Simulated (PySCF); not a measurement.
Gas-phase reaction: 3 SnHCl + 6 F → SnHCl₃ + 2 SnHF₃

Computed with PySCF (xtb for GFN2) and rigid-rotor harmonic-oscillator thermochemistry at 1 bar. † marks an energy on the PBE0/def2-TZVP geometry and frequencies; other levels use their own. CCSD(T) freezes the core. Open shells (unrestricted): F (multiplicity 2); the rest are closed-shell singlets. GFN2 has no spin-polarisation term. Spin-orbit splitting is ignored; it lowers the true energy and changes the entropy of F. Sn: scalar-relativistic def2 core potential, no spin-orbit coupling. SnHCl, SnHCl₃, SnHF₃: computed as isolated molecules; such fragments, hydroxides, amides, oligomers or adducts are transient or little studied in the gas. CCSD(T) isn't extrapolated to the basis-set limit.

```tsv
level	ΔH°(298 K), kJ
CCSD(T)/def2-SVP†	-2238
GFN2-xTB	-1724
HF/def2-TZVP†	[?]
M06-2X/def2-TZVP†	[?]
PBE/def2-TZVP†	-2491
```

What belongs in the gaps?


- HF/def2-TZVP†, ΔH°(298 K), kJ: -1640
- M06-2X/def2-TZVP†, ΔH°(298 K), kJ: -2504
